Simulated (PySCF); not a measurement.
Gas-phase reaction: ethylsilane + Si(CH₃)₄ → 2 (CH₃)₃SiH

Method: PySCF energies plus ideal-gas RRHO corrections (1 bar). † marks an energy on the PBE0/def2-TZVP geometry and frequencies; other levels use their own. MP2 and CCSD(T) freeze the core. 6-31G* has spherical d functions here. All species are closed-shell singlets. MP2 isn't extrapolated to the basis-set limit; its ΔH°(298 K) is -37.1 kJ in def2-SVP and -50.8 kJ in def2-TZVPP. CCSD(T) isn't extrapolated to the basis-set limit. The harmonic model lacks anharmonicity and excited electronic states, which grow with temperature; levels with a mode under 35 cm⁻¹ are left out. Internal rotation in ethylsilane, Si(CH₃)₄, (CH₃)₃SiH is treated as a harmonic vibration of one conformer, which makes the entropy rough.

```csv
level,"ΔE electronic, kJ","ΔH°(298 K), kJ","ΔS°(298 K), J/K","ΔG°(1600 K), kJ"
BLYP/def2-TZVP†,-53,-51,8,-67
CCSD(T)/def2-SVP†,-35,-34,8,-50
HF/6-31G*,-44,-43,9,-61
M06-2X/def2-TZVP†,-52,-51,8,-67
MP2/def2-SVP†,-39,-37,8,-53
MP2/def2-TZVPP†,-53,-51,8,-67
PBE/def2-TZVP†,-53,-51,8,-68
PBE0/def2-TZVP,-53,-52,8,-68
r2SCAN/def2-TZVP†,-56,-54,8,-71
ωB97M-V/def2-TZVP†,-53,-51,8,-68
ωB97X-V/def2-TZVP†,-50,-48,8,-65
```
ΔH° is lowest at r2SCAN/def2-TZVP† and highest at CCSD(T)/def2-SVP†. No reference value is set beside these.
